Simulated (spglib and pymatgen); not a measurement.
Lu2FeC4 in Ibam

Space group Ibam (No. 72); a = 7.430 Å, b = 9.311 Å, c = 4.933 Å, α = β = γ = 90.00°

```tsv
atom	site	symmetry	x	y	z
Lu	8j	..m	0.1542	0.3543	0.0000
Fe	4a	222	0.0000	0.0000	0.2500
C	8j	..m	0.3420	0.1304	0.0000
C	8j	..m	0.1685	0.0778	0.0000
```

The cell is strained by +3 % along [010]; perpendicular directions and fractional coordinates are kept.

**Question.** What space group results, and how do the sites split?

**Answer.** Orthorhombic, point group mmm (order 8, from 8), Pearson symbol oI28. Sites in one of the equivalent settings:

Space group Ibam (No. 72); a = 7.430 Å, b = 9.590 Å, c = 4.933 Å, α = β = γ = 90.00°

| atom | site | symmetry | x | y | z |
|---|---|---|---|---|---|
| Lu | 8j | ..m | 0.1542 | 0.3543 | 0.0000 |
| Fe | 4a | 222 | 0.0000 | 0.0000 | 0.2500 |
| C | 8j | ..m | 0.3420 | 0.1304 | 0.0000 |
| C | 8j | ..m | 0.1685 | 0.0778 | 0.0000 |

The structure is the DFT-relaxed one (GGA, GGA+U or r2SCAN) of Materials Project entry mp-1104515. Analysis: spglib and pymatgen, 0.01 Å.
